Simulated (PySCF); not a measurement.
Precursor series Nb OH-NH2. Gas-phase values, no solvent. One relaxed conformer stands for each flexible species; it need not be the lowest.

The LUMO from two functionals at the same geometries (PBE-D3(BJ)/def2-SVP), both in PySCF: PBE-D3(BJ)/def2-TZVP and TPSSh-D3(BJ)/def2-TZVP. 

| species | PBE-D3(BJ)/def2-TZVP (eV) | TPSSh-D3(BJ)/def2-TZVP (eV) |
|---|---|---|
| 0 of 5 OH replaced by NH2 ([Nb(OH)5]) | -2.52 | -2.14 |
| 1 of 5 OH replaced by NH2 ([Nb(OH)4(NH2)]) | -2.36 | -1.98 |
| 2 of 5 OH replaced by NH2 ([Nb(OH)3(NH2)2]) | -2.20 | -1.80 |
| 3 of 5 OH replaced by NH2 ([Nb(OH)2(NH2)3]) | -2.01 | -1.61 |
| 4 of 5 OH replaced by NH2 | -1.69 | -1.30 |
| 5 of 5 OH replaced by NH2 ([Nb(NH2)5]) | -1.72 | -1.34 |

Over these rows, drawn at random from the members with no instability flagged (it was tested for open shells, ions and some series alone), PBE minus TPSSh-D3(BJ): mean -0.39 eV, from -0.40 eV to -0.37 eV.
